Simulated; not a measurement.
# Al(111) with 4 layers of random Al-Zn, 2x2: scattering by chemical disorder

Aim: the residual resistivity of a random alloy, from Al(111) with 4 layers of random Al-Zn, 2x2 and longer regions.

Main program and level: unnamed code; plane-wave DFT, PBE, PAW files; ballistic transport by layer matching (Landauer), zero bias; PAW set soft_1.

This is a report of a sequence of runs, with most program output left out.

## (1) The structure

The cell holds 40 atoms: 28 Al and 12 Zn. Its edges and angles: a = 5.725 Å, b = 5.725 Å, c = 23.429 Å, α = 93.5°, β = 86.5°, γ = 120.0°. It derives from Al. Regions: lead, 24 atoms (24 Al); scattering region, 16 atoms (12 Zn and 4 Al). The structure is stacked along c, and the current runs across the ab planes.

## (2) With 4 alloy layers

In 4 layers a share of 0.75 of the sites is given to Zn at random. The layers about the cell's end stay perfect and serve as the lead. Disorder leaves little or no symmetry, which makes such runs dear. Energies from -0.05 to 0.05 eV in steps of 0.05 eV are too few for the program's thermal sum, so it prints no conductance; for a metal the transmission near the Fermi level serves, at a fraction of the cost.

Contents of input.yaml:

```yaml
crystal:
  lattice:
    - [5.7246940741, 0.0, 0.0]
    - [-2.862347037, 4.957730497, 0.0]
    - [1.4311735185, -0.8262884162, 23.3709656917]
  atoms:
    - { symbol: Al, position: [0.9916666667, 0.0083333333, 0.05] }
    - { symbol: Al, position: [0.9916666667, 0.5083333333, 0.05] }
    - { symbol: Al, position: [0.4916666667, 0.0083333333, 0.05] }
    - { symbol: Al, position: [0.4916666667, 0.5083333333, 0.05] }
    - { symbol: Al, position: [0.1416666667, 0.3583333333, 0.15] }
    - { symbol: Al, position: [0.1416666667, 0.8583333333, 0.15] }
    - { symbol: Al, position: [0.6416666667, 0.3583333333, 0.15] }
    - { symbol: Al, position: [0.6416666667, 0.8583333333, 0.15] }
[... 28 atom lines left out ...]
    - { symbol: Al, position: [0.8416666667, 0.1583333333, 0.95] }
    - { symbol: Al, position: [0.8416666667, 0.6583333333, 0.95] }
    - { symbol: Al, position: [0.3416666667, 0.1583333333, 0.95] }
    - { symbol: Al, position: [0.3416666667, 0.6583333333, 0.95] }
kpoints:
  mp_grid: { grid: [5, 5, 1] }
hamiltonian:
  xc: pbe
  pseudopotentials: { kind: paw, paw: { folder: soft_1 } }
scf:
  occupations: { method: fermi_dirac, width: 0.1 }
output:
  transmission:
    leads: [[0, 4]]
    kmesh: [10, 10]
    e_range: [-0.05, 0.05]
    de: 0.05
  write_potential: true
  write_density: true
  volumetric_format: npy
```

On the command line:

```console
$ dft run input.yaml --threads 4 --pin off --max-ram 15360MiB --backend cpu --events-out ev --progress --plain --runs-dir out
```

Elapsed: 7.3 min, on 4 threads of Intel Xeon Platinum 8259CL at 2.50GHz (Skylake/Cascade Lake), shared host; peak memory 2.4 GiB.

Numbers from this step:

```yaml
free_energy: -54877.7219 eV
energy_at_zero_smearing: -54877.4550 eV
fermi_energy: 8.498 eV
cell_area: 28.38 Å²
transmission_per_spin_nearest_the_fermi_level: 3.806
open_channels_per_spin_nearest_the_fermi_level: 5.59
step_of_the_lead_s_potential: 13.5 meV
```

Per spin. Table of transmission, zone mean by energy, zero at the Fermi level:

| energy (eV) | transmission, zone mean |
| --- | --- |
| -0.0500 | 3.76 |
| 0.0000 | 3.81 |
| 0.0500 | 3.82 |

Per spin. The open channels, zone mean, lead by energy, zero at the Fermi level:

| energy (eV) | open channels, zone mean, lead |
| --- | --- |
| -0.0500 | 5.29 |
| 0.0000 | 5.59 |
| 0.0500 | 5.59 |

Transmission over k1 and k2. At 0.0000 eV from the Fermi level.

Values, 10 rows by 10 columns:
```
3.87 4.05 3.93 4.00 3.92 4.07 3.87 2.99 3.04 2.96
3.14 3.93 3.54 4.15 4.19 3.64 3.97 3.12 3.04 3.04
3.13 4.00 4.15 4.37 4.35 4.42 4.07 4.05 3.12 2.99
3.89 3.92 4.19 4.35 4.43 4.44 4.34 4.07 3.97 3.87
3.15 4.07 3.64 4.42 4.44 4.72 4.44 4.42 3.64 4.07
3.89 3.87 3.97 4.07 4.34 4.44 4.43 4.35 4.19 3.92
3.13 2.99 3.12 4.05 4.07 4.42 4.35 4.37 4.15 4.00
3.14 3.04 3.04 3.12 3.97 3.64 4.19 4.15 3.54 3.93
3.87 2.96 3.04 2.99 3.87 4.07 3.92 4.00 3.93 4.05
3.22 3.87 3.14 3.13 3.89 3.15 3.89 3.13 3.14 3.87
```
Columns: k1 (b1) from -0.5 to 0.4; rows upwards: k2 (b2) from -0.5 to 0.4.

Open channels over k1 and k2. At 0.0000 eV from the Fermi level.

Ten even steps from '0' (3.00) to '9' (8.00):
```
4669664020
2648846222
2988888920
4688668864
2648686846
4468866886
2029888889
2222648846
4020466966
2422424224
```
Columns: k1 (b1) from -0.5 to 0.4; rows upwards: k2 (b2) from -0.5 to 0.4.

Over the solved energies the transmission per spin lies between 3.76 and 3.82, out of 5.49 channels of the lead on average (up to 5.59).

## (3) With 8 alloy layers

In 8 layers a share of 0.75 of the sites is given to Zn at random. A fresh draw is used; the growth of the resistance with length is what counts.

System of this step: Al(111) with 8 layers of random Al-Zn, 2x2. The cell holds 56 atoms: 32 Al and 24 Zn. Cell: a = 5.725 Å, b = 5.725 Å, c = 32.761 Å, α = 87.5°, β = 92.5°, γ = 120.0°. It derives from Al. Regions: lead, 24 atoms (24 Al); scattering region, 32 atoms (8 Al and 24 Zn). The structure is stacked along c, and the current runs across the ab planes.

Contents of input.yaml:

```yaml
crystal:
  lattice:
    - [5.7246940741, 0.0, 0.0]
    - [-2.862347037, 4.957730497, 0.0]
    - [-1.4311735185, 0.8262884162, 32.7193519684]
  atoms:
    - { symbol: Al, position: [0.005952381, 0.994047619, 0.0357142857] }
    - { symbol: Al, position: [0.005952381, 0.494047619, 0.0357142857] }
    - { symbol: Al, position: [0.505952381, 0.994047619, 0.0357142857] }
    - { symbol: Al, position: [0.505952381, 0.494047619, 0.0357142857] }
    - { symbol: Al, position: [0.1845238095, 0.3154761905, 0.1071428571] }
    - { symbol: Al, position: [0.1845238095, 0.8154761905, 0.1071428571] }
    - { symbol: Al, position: [0.6845238095, 0.3154761905, 0.1071428571] }
    - { symbol: Al, position: [0.6845238095, 0.8154761905, 0.1071428571] }
[... 44 atom lines left out ...]
    - { symbol: Al, position: [0.3273809524, 0.1726190476, 0.9642857143] }
    - { symbol: Al, position: [0.3273809524, 0.6726190476, 0.9642857143] }
    - { symbol: Al, position: [0.8273809524, 0.1726190476, 0.9642857143] }
    - { symbol: Al, position: [0.8273809524, 0.6726190476, 0.9642857143] }
kpoints:
  mp_grid: { grid: [5, 5, 1] }
hamiltonian:
  xc: pbe
  pseudopotentials: { kind: paw, paw: { folder: soft_1 } }
scf:
  occupations: { method: fermi_dirac, width: 0.1 }
output:
  transmission:
    leads: [[0, 4]]
    kmesh: [10, 10]
    e_range: [-0.05, 0.05]
    de: 0.05
  write_potential: true
  write_density: true
  volumetric_format: npy
```

It took 12 min on 4 threads; peak memory 5.2 GiB.

Numbers from this step:

- free energy: -96855.7859 eV
- energy at zero smearing: -96855.4605 eV
- Fermi energy: 8.715 eV
- transmission per spin nearest the Fermi level: 3.609
- open channels per spin nearest the Fermi level: 5.49
- step of the lead's potential: 14.9 meV

Per spin. Transmission, zone mean against energy, zero at the Fermi level:

| energy (eV) | transmission, zone mean |
| --- | --- |
| -0.0500 | 3.57 |
| 0.0000 | 3.61 |
| 0.0500 | 3.66 |

Over the solved energies the transmission per spin lies between 3.57 and 3.66, out of 5.44 channels of the lead on average (up to 5.59).

## (4) With 12 alloy layers

In 12 layers a share of 0.75 of the sites is given to Zn at random. A fresh draw is used; the growth of the resistance with length is what counts.

System of this step: Al(111) with 12 layers of random Al-Zn, 2x2. The cell holds 72 atoms: 36 Al and 36 Zn. Its edges and angles: a = 5.725 Å, b = 5.725 Å, c = 42.068 Å, α = 90.0°, β = 90.0°, γ = 120.0°. It derives from Al. Regions: lead, 24 atoms (24 Al); scattering region, 48 atoms (36 Zn and 12 Al). The structure is stacked along c, and the current runs across the ab planes.

Contents of input.yaml:

```yaml
crystal:
  lattice:
    - [5.7246940741, 0.0, 0.0]
    - [-2.862347037, 4.957730497, 0.0]
    - [0.0, 0.0, 42.0677382451]
  atoms:
    - { symbol: Al, position: [0.0, 0.0, 0.0277777778] }
    - { symbol: Al, position: [0.0, 0.5, 0.0277777778] }
    - { symbol: Al, position: [0.5, 0.0, 0.0277777778] }
    - { symbol: Al, position: [0.5, 0.5, 0.0277777778] }
    - { symbol: Al, position: [0.1666666667, 0.3333333333, 0.0833333333] }
    - { symbol: Al, position: [0.1666666667, 0.8333333333, 0.0833333333] }
    - { symbol: Al, position: [0.6666666667, 0.3333333333, 0.0833333333] }
    - { symbol: Al, position: [0.6666666667, 0.8333333333, 0.0833333333] }
[... 60 atom lines left out ...]
    - { symbol: Al, position: [0.3333333333, 0.1666666667, 0.9722222222] }
    - { symbol: Al, position: [0.3333333333, 0.6666666667, 0.9722222222] }
    - { symbol: Al, position: [0.8333333333, 0.1666666667, 0.9722222222] }
    - { symbol: Al, position: [0.8333333333, 0.6666666667, 0.9722222222] }
kpoints:
  mp_grid: { grid: [5, 5, 1] }
hamiltonian:
  xc: pbe
  pseudopotentials: { kind: paw, paw: { folder: soft_1 } }
scf:
  occupations: { method: fermi_dirac, width: 0.1 }
output:
  transmission:
    leads: [[0, 4]]
    kmesh: [10, 10]
    e_range: [-0.05, 0.05]
    de: 0.05
  write_potential: true
  write_density: true
  volumetric_format: npy
```

The job ended after 18 min (4 threads; peak memory 8.7 GiB).

This step gave:

| Property | Result |
| --- | --- |
| free energy | -138833.7401 eV |
| energy at zero smearing | -138833.3263 eV |
| Fermi energy | 8.834 eV |
| transmission per spin nearest the Fermi level | 3.511 |
| open channels per spin nearest the Fermi level | 5.53 |
| step of the lead's potential | 8.4 meV |

Per spin. The transmission, zone mean by energy, zero at the Fermi level:

| energy (eV) | transmission, zone mean |
| --- | --- |
| -0.0500 | 3.44 |
| 0.0000 | 3.51 |
| 0.0500 | 3.50 |

Over the solved energies the transmission per spin lies between 3.44 and 3.51, out of 5.45 channels of the lead on average (up to 5.59).

## (5) Resistance against length

This step: plane-wave DFT, PBE, PAW files; ballistic transport by layer matching (Landauer), zero bias; residual resistivity from the slope of the area resistance, atoms on the host's lattice; PAW set soft_1.

Numbers from this step:

```yaml
resistivity: 4.358 µΩ cm
intercept: 0.2576 fΩ m²
scatter_about_the_fit: 6.20e-4 fΩ m²
```

Resistance, by row:

| run | length (Å) | T | channels N | RA (fΩ m²) |
| --- | --- | --- | --- | --- |
| n4 | 9.348 | 3.795 | 5.49 | 0.2979 |
| n8 | 18.7 | 3.613 | 5.437 | 0.34 |
| n12 | 28.05 | 3.483 | 5.45 | 0.3794 |

Area resistance against length of the alloy:

| length of the alloy (Å) | area resistance (fΩ m²) |
| --- | --- |
| 9.35 | 0.298 |
| 18.70 | 0.340 |
| 28.05 | 0.379 |

The area resistance goes from 0.30 to 0.38 fΩ m² between 9.3 and 28.0 Å, a slope of 4.4 µΩ cm.

By hand from the end points: (0.3794 − 0.2979) fΩ m² / (28.05 − 9.35) Å = 4.4 µΩ cm, since 1 fΩ m² per Å is 1000 µΩ cm.

## (6) Summary of results

| Quantity | Value |
| --- | --- |
| resistivity from the slope | 4.36 µΩ cm |
| area resistance over 9.35 Å | 0.298 fΩ m² |
| area resistance over 18.7 Å | 0.340 fΩ m² |
| area resistance over 28.0 Å | 0.379 fΩ m² |

**Reading.** The slope gives 4.4 µΩ cm. The points scatter by 6.2e-4 fΩ m² about the line, with one random draw a length in a 2x2 cell, so the slope is a rough value. Read with a model of isotropic scattering on a spherical Fermi surface and the lead's 1.5×10¹⁵ S/m², this slope means a mean free path near 132 Å (a rough figure, since the alloy's own channel count differs); over these lengths the model's slope is 1.15 times its bulk resistivity, which would be 3.8 µΩ cm. The atoms sit on the host's lattice, so scattering by size misfit is left out. With 75 % of Zn, whose own structure is another, this is a hypothetical phase.

[Logs are printed without paths, hosts, clocks, repeated set-up lines and the standing remarks that a program may print on its own settings, such as how far it seeks lower states.]

[Hosts, paths, dates, database ids (printed as entryN), source tags and the programs' standing remarks are cut or masked in the printed files.]
